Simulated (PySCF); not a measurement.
C4H7FO, SMILES O[C@H]1C[C@@H](F)C1. Atoms are numbered in the order given.

```xyz
13

O     -1.9356    -0.7340     0.7744
C     -0.8701    -0.6846    -0.1207
C      0.5100    -0.7801     0.5374
C      0.9996     0.2594    -0.4702
F      1.8473     1.2213     0.0025
C     -0.4496     0.6789    -0.7151
H     -2.7562    -0.6787     0.2741
H     -0.9766    -1.4432    -0.9204
H      1.0129    -1.7550     0.6017
H      0.4564    -0.3206     1.5359
H      1.4672    -0.1956    -1.3597
H     -0.7194     1.4755    -0.0053
H     -0.7648     0.9565    -1.7315
```

The structure is a stationary point at PBE0-D3(BJ)/def2-SVP. The structure was generated by enumeration; whether it is a known compound was not checked. Other conformers were not sampled.

Two levels are set side by side: PBE/pcSseg-1 (PySCF) and HF/pcSseg-1 (PySCF). GIAO shifts against CFCl3 (¹⁹F), H2O (¹⁷O), TMS (¹H), TMS (¹³C) at the same level; non-relativistic, no solvent, atoms listed together averaged. Differences are taken from unrounded values.

```
quantity                HF
------------------  ------
δ(¹⁷O) of O1 (ppm)    38.9
δ(¹³C) of C2 (ppm)    52.8
δ(¹³C) of C4 (ppm)    71.5
δ(¹⁹F) of F5 (ppm)  -164.2
δ(¹H) of H7 (ppm)     1.14
δ(¹H) of H8 (ppm)     3.41
δ(¹H) of H11 (ppm)    4.29
```

### Question
What does PBE give, and how far is it from HF? (Estimate from the structure and the level; the computed values follow.)

### Answer

```tsv
quantity	PBE	PBE minus HF
δ(¹⁷O) of O1 (ppm)	71.2	32.3
δ(¹³C) of C2 (ppm)	63.5	10.8
δ(¹³C) of C4 (ppm)	83.6	12.1
δ(¹⁹F) of F5 (ppm)	-214.9	-50.7
δ(¹H) of H7 (ppm)	0.71	-0.43
δ(¹H) of H8 (ppm)	4.08	0.67
δ(¹H) of H11 (ppm)	4.77	0.48
```

Rough cost on one machine, each run with all the roots and properties that it gave: HF against PBE within a factor of 2.
